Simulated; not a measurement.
The volume per atom in a series of structures.

Cell A: NiSi (P2₁3), 8 atoms in the cell; this is a cell whose start was taken from, or built on, an entry of a structure database, and that this text hasn't matched to a measured one; spin state with PBE: no moments, k-point mesh 8×8×8 on the run's own vectors.
```xyz
8
Lattice="4.5187 0.0000 0.0000 0.0000 4.5187 0.0000 0.0000 0.0000 4.5187" Properties=species:S:1:pos:R:3 pbc="T T T"
Si     2.9528     0.6934     1.5659
Si     3.8252     3.8252     3.8252
Si     0.6934     1.5659     2.9528
Si     1.5659     2.9528     0.6934
Ni     1.5853     3.8447     2.9334
Ni     0.6740     0.6740     0.6740
Ni     3.8447     2.9334     1.5853
Ni     2.9334     1.5853     3.8447
```

Cell B: NiSi (Pnma), 8 atoms in the cell; spin state with PBE: no moments, k-point mesh 10×8×6 on the run's own vectors.
```
CELL_PARAMETERS angstrom
      0.00000    -3.37424     0.00000
     -5.15655     0.00000     0.00000
      0.00000     0.00000    -5.61927
ATOMIC_POSITIONS crystal
  Si 0.25000 0.17874 0.41598
  Si 0.75000 0.82126 0.58402
  Si 0.75000 0.32126 0.91598
  Si 0.25000 0.67874 0.08402
  Ni 0.75000 0.49170 0.31154
  Ni 0.25000 0.50830 0.68846
  Ni 0.25000 0.00830 0.81154
  Ni 0.75000 0.99170 0.18846
```

Plane-wave PAW calculations with the program, its default PAW set. Each column's cells are at rest at that level. The structures are the rest points that the relaxations reached, not proven lowest. The meshes named are those of the closing points.

Values (Å³):

| cell | PBE | r2SCAN (own geometry) |
|---|---|---|
| A | 11.53 | 11.13 |
| B | 12.22 | 11.90 |

With PBE the value of B exceeds that of A by 0.69 Å³. With r2SCAN (own geometry) the value of B exceeds that of A by 0.77 Å³.
